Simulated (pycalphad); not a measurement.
Phase fractions of Al-2.11Mg-3.4Cu (at.%)

All values are pycalphad results on the COST 507 light-alloy database (1999) (1 atm), not direct measurements. These are 1990s assessments: newer ones move some temperatures and phases. Amounts are mole fractions of atoms. Diffusion is slow at the low end, where real alloys seldom reach equilibrium.

| T (°C) | liquid | fcc | ALCU_THETA | SPHASE |
|---|---|---|---|---|
| 647 | 1.000 | - | - | - |
| 607 | … | … | - | - |
| 567 | 0.203 | 0.797 | - | - |
| 527 | 0.077 | 0.923 | - | - |
| 487 | - | 0.952 | 0.048 | - |
| 447 | - | 0.932 | 0.063 | 0.005 |
| 407 | - | 0.913 | 0.060 | 0.027 |
| 367 | - | 0.901 | 0.056 | 0.043 |
| 327 | - | 0.892 | 0.052 | 0.055 |
| 287 | - | 0.886 | 0.049 | 0.065 |
| 247 | - | 0.883 | 0.046 | 0.072 |
| 207 | - | 0.880 | 0.043 | 0.077 |
| 167 | - | 0.879 | 0.041 | 0.080 |
| 127 | - | … | … | … |
| 87 | - | 0.877 | 0.039 | 0.083 |

Problem. Some entries are withheld; supply them.

Solution. 
- 607, liquid: 0.472
- 607, fcc: 0.528
- 127, fcc: 0.878
- 127, ALCU_THETA: 0.040
- 127, SPHASE: 0.082

Database names, with the compositions (at.%) that they take in these runs: ALCU_THETA: Al 67 Cu 32; SPHASE: Al 50 Mg 25 Cu 25.
